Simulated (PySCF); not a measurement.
Gas-phase reaction: 4 N2H2 + 2 SiF2 ⇌ SiF4.NH3 + 3 N2 + H3SiNH2

Computed with PySCF and rigid-rotor harmonic-oscillator thermochemistry at 1 bar. † marks an energy on the PBE0/def2-TZVP geometry and frequencies. All species are closed-shell singlets. B3LYP is the form with VWN-RPA correlation. Adducts (SiF4.NH3) have no counterpoise correction, and HF, PBE, BLYP, B3LYP and PBE0 lack dispersion. SiF4.NH3, H3SiNH2: computed as isolated molecules; such fragments, hydroxides, amides, oligomers or adducts are transient or little studied in the gas.

B3LYP/def2-TZVP† gives ΔH°(298 K) = -1192 kJ.

What do PBE0/def2-QZVP†, PBE0/def2-SVP†, M06-2X/def2-TZVP† give?

PBE0/def2-QZVP†: -1199 kJ; PBE0/def2-SVP†: -1203 kJ; M06-2X/def2-TZVP†: -1288 kJ. For scale, ΔH°(298 K) is -1192 kJ at this level, -1234 kJ at ωB97M-V/def2-TZVP†, and runs from -1388 to -738 kJ over the 19 levels computed.
